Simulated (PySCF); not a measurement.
Gas-phase reaction: 2 SnH2 + 2 SnCl3 → SnH4 + 3 SnCl2

Energies from PySCF (xtb for GFN2), thermal terms from the rigid-rotor harmonic-oscillator model, ideal gas at 1 bar. † marks an energy on the PBE0/def2-TZVP geometry and frequencies; other levels use their own. Open shells (unrestricted): SnCl3 (multiplicity 2); the rest are closed-shell singlets. GFN2 has no spin-polarisation term. Sn: scalar-relativistic def2 core potential, no spin-orbit coupling. SnH2, SnCl3: computed as isolated molecules; such fragments, hydroxides, amides, oligomers or adducts are transient or little studied in the gas.

ωB97X-V/def2-TZVP† gives ΔH°(298 K) = -418 kJ.

What do GFN2-xTB, PBE0/def2-SVP†, M06-2X/def2-TZVP† give?

GFN2-xTB: -371 kJ; PBE0/def2-SVP†: -406 kJ; M06-2X/def2-TZVP†: -377 kJ. For scale, ΔH°(298 K) is -418 kJ at this level, -413 kJ at ωB97M-V/def2-TZVP†, and runs from -447 to -349 kJ over the 17 levels computed.
